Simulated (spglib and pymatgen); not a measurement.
Space group C2/c (No. 15); a = 11.0084 Å, b = 10.9042 Å, c = 7.5950 Å, α = 90.00°, β = 129.74°, γ = 90.00°

```
atom  site  symmetry       x       y       z
----  ----  --------  ------  ------  ------
Cs      4e         2  0.0000  0.1982  0.7500
Sm      4e         2  0.0000  0.2244  0.2500
W       8f         1  0.1910  0.4941  0.2177
O       8f         1  0.3165  0.0628  0.0650
O       8f         1  0.2773  0.3446  0.3687
O       8f         1  0.0205  0.3925  0.4688
O       8f         1  0.1366  0.0811  0.1993
```

Task: Treat the ions as point charges Cs +1, Sm +3, W +6, O -2: what are the Madelung potentials and the lattice sum per formula unit?

Result: Ewald energy -611.67 eV per CsSm(WO4)2 (-59017 kJ/mol). Potentials: Cs (4e) -12.49 V, Sm (4e) -31.89 V, W (8f) -58.45 V, O (8f at 0.316, 0.063, 0.065) 28.22 V, O (8f at 0.277, 0.345, 0.369) 23.28 V, O (8f at 0.021, 0.392, 0.469) 28.49 V, O (8f at 0.137, 0.081, 0.199) 23.45 V (zero of potential: the cell average). This is the point-charge term alone, without repulsion, polarisation or covalency.

The structure is the DFT-relaxed one (GGA, GGA+U or r2SCAN) of Materials Project entry mp-1213147. Analysis: spglib and pymatgen, 0.01 Å.
